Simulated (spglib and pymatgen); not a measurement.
Total pair distribution g(r) of the ideal crystal, all pairs weighted alike, broadened by a Gaussian of σ = 0.08 Å:

```
r (Å) | g(r)
      2.4 |  0.00
      2.5 | # 0.09
      2.6 | ########## 1.07
      2.7 | ############################# 3.28
      2.8 | ############################## 3.38
      2.9 | ############### 1.69
      3.0 | #### 0.45
      3.1 | ######## 0.95
      3.2 | ######################### 2.81
      3.3 | ########################### 3.00
      3.4 | ############### 1.72
      3.5 | ######### 1.03
      3.6 | ####### 0.77
      3.7 | ### 0.35
      3.8 | ## 0.24
      3.9 | ###### 0.66
      4.0 | ##### 0.54
      4.1 | #### 0.44
      4.2 | ##### 0.58
      4.3 | ##### 0.61
      4.4 | ######### 1.00
      4.5 | ######### 1.04
      4.6 | ###### 0.73
      4.7 | ####### 0.79
      4.8 | ##### 0.60
      4.9 | ######## 0.87
      5.0 | ######## 0.95
      5.1 | ####### 0.79
      5.2 | ############# 1.51
      5.3 | ############# 1.46
      5.4 | ######### 1.02
      5.5 | ############ 1.36
      5.6 | ############ 1.38
      5.7 | ############ 1.33
      5.8 | ########## 1.15
      5.9 | ########## 1.08
      6.0 | ########## 1.08
```

Problem. To which candidate does the pair distribution belong?
(A) Sc4C3, I-43d (No. 220), a = b = c = 7.2144 Å, α = β = γ = 90.00°
(B) ScAl3, Pm-3m (No. 221), a = b = c = 4.0878 Å, α = β = γ = 90.00°
(C) Sc2Pt, Pnma (No. 62), a = 6.6091 Å, b = 4.4927 Å, c = 8.2470 Å, α = β = γ = 90.00°
(D) ScBr3, P6₃/mmc (No. 194), a = b = 9.9187 Å, c = 3.5243 Å, α = β = 90.00°, γ = 120.00°

Solution. C, Sc2Pt, Pnma (No. 62), a = 6.6091 Å, b = 4.4927 Å, c = 8.2470 Å, α = β = γ = 90.00°

Other candidates: ScBr3, DFT-relaxed, Materials Project mp-1186984; ScAl3, DFT-relaxed, Materials Project mp-2121; Sc4C3, DFT-relaxed, Materials Project mp-15661.

Coordinates from mp-11550 of the Materials Project (computed, not measured). Analysis: spglib and pymatgen, 0.01 Å.
